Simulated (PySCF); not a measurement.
Gas-phase reaction: Ti(NH₂)₄ + 4 Cl = TiCl₄.NH₃ + 3 N + 5 H

Computed with PySCF (xtb for GFN2) and rigid-rotor harmonic-oscillator thermochemistry at 1 bar. 6-31G* has spherical d functions here. Open shells (unrestricted): Cl (multiplicity 2, electronic degeneracy 6), N (multiplicity 4), H (multiplicity 2); the rest are closed-shell singlets. GFN2 has no spin-polarisation term. Spin-orbit splitting is ignored; it lowers the true energy and changes the entropy of Cl. B3LYP is the form with VWN-RPA correlation. Adducts (TiCl₄.NH₃) have no counterpoise correction, and HF, PBE, BLYP, B3LYP and PBE0 lack dispersion. Ti(NH₂)₄, TiCl₄.NH₃: computed as isolated molecules; such fragments, hydroxides, amides, oligomers or adducts are transient or little studied in the gas. The harmonic model lacks anharmonicity and excited electronic states, which grow with temperature; levels with a mode under 35 cm⁻¹ are left out. Soft modes under 120 cm⁻¹ make the harmonic entropy rough for TiCl₄.NH₃. Warning, point group unlike the PBE0 one: Ti(NH₂)₄ (GFN2-xTB).

ΔH° and ΔS° at 298 K: B3LYP/6-31G* 1438 kJ, 384 J/K; GFN2-xTB 2441 kJ, 344 J/K; PBE/def2-SVP 1424 kJ, 380 J/K.

Problem. With the heat capacities included, give log10 K (1 bar) at 600, 800, 1200, 1600, 2500 K from B3LYP/6-31G*, GFN2-xTB, PBE/def2-SVP.

Solution. 
```
T (K)  B3LYP/6-31G*  GFN2-xTB  PBE/def2-SVP
-----  ------------  --------  ------------
600          -104.6    -194.1        -103.6
800           -72.9    -140.6         -72.3
1200          -41.1     -87.0         -40.7
1600          -25.1     -60.1         -24.9
2500           -7.7     -31.1          -7.7
```
